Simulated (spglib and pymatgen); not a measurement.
La₃CBr₅: monoclinic, a = 14.3076 Å, b = 10.9589 Å, c = 14.6391 Å, α = 90.00°, β = 106.78°, γ = 90.00°.

### Question
Give the spacings of the planes (0 3 -1) and (-2 1 1) and the angle between them.

### Answer
d(0 3 -1) = 3.535 Å, d(-2 1 1) = 5.901 Å, angle between normals 61.5°; both lie in the zone [213].

### Question
Compute d for (031) and (211) and their interplanar angle.

### Answer
d(031) = 3.535 Å, d(211) = 4.954 Å, angle between normals 54.6°; both lie in the zone [1 1 -3].

### Question
Give the spacings of the planes (2 -1 0) and (101) and the angle between them.

### Answer
d(2 -1 0) = 5.808 Å, d(101) = 8.630 Å, angle between normals 46.8°; both lie in the zone [-1 -2 1].

Coordinates from mp-568484 of the Materials Project (computed, not measured). Worked out with spglib and pymatgen to 0.01 Å.
